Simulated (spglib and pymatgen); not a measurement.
## Be₄AlCr structure problem

A powder of Be4AlCr is trigonal.

Simulated powder pattern, Cu Kα, λ = 1.54184 Å (kinematic, ideal powder, no thermal factors, no anomalous dispersion; the 18 strongest lines at most, above 1 %, up to 2θ = 90°):

| 2θ (°) | I/Imax (%) |
|---|---|
| 12.61 | 76 |
| 23.86 | 62 |
| 25.39 | 37 |
| 27.07 | 57 |
| 35.11 | 34 |
| 41.96 | 91 |
| 43.99 | 17 |
| 45.79 | 100 |
| 48.84 | 16 |
| 49.68 | 78 |
| 50.65 | 29 |
| 58.24 | 7.2 |
| 63.83 | 16 |
| 71.87 | 15 |
| 76.65 | 13 |
| 79.36 | 34 |
| 82.27 | 16 |
| 86.86 | 18 |

Q: What lattice and cell parameters give these lines?

A: Centring P, a = b = 4.307 Å, c = 7.017 Å, α = β = 90.00°, γ = 120.00°. Lines: 12.61° (0001), 23.86° (1 0 -1 0), 25.39° (0002), 27.07° (1 0 -1 1)+(0 1 -1 1), 35.11° (1 0 -1 2)+(0 1 -1 2), 41.96° (1 1 -2 0), 43.99° (1 1 -2 1), 45.79° (1 0 -1 3)+(0 1 -1 3), 48.84° (2 0 -2 0), 49.68° (1 1 -2 2), 50.65° (0 2 -2 1)+(2 0 -2 1), 58.24° (1 1 -2 3), 63.83° (0 2 -2 3)+(2 0 -2 3), 71.87° (1 0 -1 5)+(0 1 -1 5), 76.65° (3 0 -3 0), 79.36° (2 1 -3 3)+(1 2 -3 3), 82.27° (0 3 -3 2)+(3 0 -3 2), 86.86° (0 2 -2 5)+(2 0 -2 5). The structure behind the pattern has space group P-3m1 (No. 164); the lines alone need not fix it.

Coordinates from mp-1227359 of the Materials Project (computed, not measured). By spglib and pymatgen, symprec 0.01 Å.
